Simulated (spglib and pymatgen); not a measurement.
## TbBi: one structure

A powder of TbBi is cubic.

Simulated powder pattern, Ag Kα, λ = 0.560885 Å (kinematic, ideal powder, no thermal factors, no anomalous dispersion; the 18 strongest lines at most, above 1 %, up to 2θ = 30°):

```
2θ (°)  I/Imax (%)
------  ----------
8.80           3.1
10.16          100
14.39           85
16.89          2.0
17.64           33
20.40           16
22.25          1.0
22.84           47
25.05           36
29.01           11
```

### Question
Assign Miller indices and find the cell.

### Answer
With 1/d² = (h² + k² + l²)/a², the values of sin²θ stand in the ratios 3 : 4 : 8 : 11 : 12 : 16 : 19 : 20 : 24 : 32. Centring F, a = 6.335 Å, b = 6.335 Å, c = 6.335 Å, α = 90.00°, β = 90.00°, γ = 90.00°. Lines: 8.80° (111), 10.16° (200), 14.39° (220), 16.89° (311), 17.64° (222), 20.40° (400), 22.25° (331), 22.84° (420), 25.05° (422), 29.01° (440). The structure behind the pattern has space group Fm-3m (No. 225); the lines alone need not fix it.

Coordinates from mp-22921 of the Materials Project (computed, not measured). Analysis: spglib and pymatgen, 0.01 Å.
